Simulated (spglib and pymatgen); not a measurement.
An unreduced description of a crystal follows.

```xyz
26
Lattice="0.0000 0.0000 8.9231 4.4345 -5.0739 8.9231 4.4345 5.0739 0.0000" Properties=species:S:1:pos:R:3 pbc="T T T"
Al     4.7277     4.6322     8.2697
Al     2.3188    -2.0832     4.6871
Al     2.3188     1.1998     2.9293
Al     5.4266     0.8658     6.0389
Al     2.3188     1.1998     9.1486
Al     4.7200    -1.8557    14.9620
Al     4.3521     3.2182     6.0389
Al     4.7200     0.9723    10.5005
Al     6.7533     0.8181    12.2756
Al     4.3444    -0.4417    12.7312
Al     4.7277     4.6322     3.8082
Al     6.7533    -1.7014    13.1869
Al     4.3521    -4.1016    10.5005
Al     8.0800     0.8658    14.9620
Al     5.4266    -1.7491    10.5005
Al     2.3188    -2.0832     7.3908
Al     6.7533     0.8181     8.7253
Al     3.6455     3.3248     1.5774
Al     4.3444    -0.4417     8.2697
Al     6.7533    -1.7014    16.7372
Ce     2.3188    -1.6917    10.5005
Ce     2.3188     0.8083     6.0389
Fe     4.5360    -2.9787    12.7312
Fe     4.5360     2.0953     3.8082
Fe     4.5360    -2.9787     8.2697
Fe     4.5360     2.0953     8.2697
```

Reduce this cell to its standard setting and name the space group.

Orthorhombic, point group mmm, Pearson symbol oS52; the primitive cell holds 26 atoms. Sites, in one of the equivalent choices of origin:

Space group Cmcm (No. 63); a = 8.8691 Å, b = 10.1479 Å, c = 8.9231 Å, α = β = γ = 90.00°

| atom | site | symmetry | x | y | z |
|---|---|---|---|---|---|
| Ce | 4c | m2m | 0.0000 | 0.1232 | 0.2500 |
| Al | 8g | ..m | 0.2293 | 0.3607 | 0.2500 |
| Al | 8g | ..m | 0.3504 | 0.1288 | 0.2500 |
| Al | 8f | m.. | 0.0000 | 0.1618 | 0.5985 |
| Al | 8f | m.. | 0.0000 | 0.3759 | 0.0511 |
| Al | 8e | 2.. | 0.2284 | 0.0000 | 0.0000 |
| Fe | 8d | -1 | 0.2500 | 0.2500 | 0.0000 |

Coordinates from mp-1193938 of the Materials Project (computed, not measured). By spglib and pymatgen, symprec 0.01 Å.
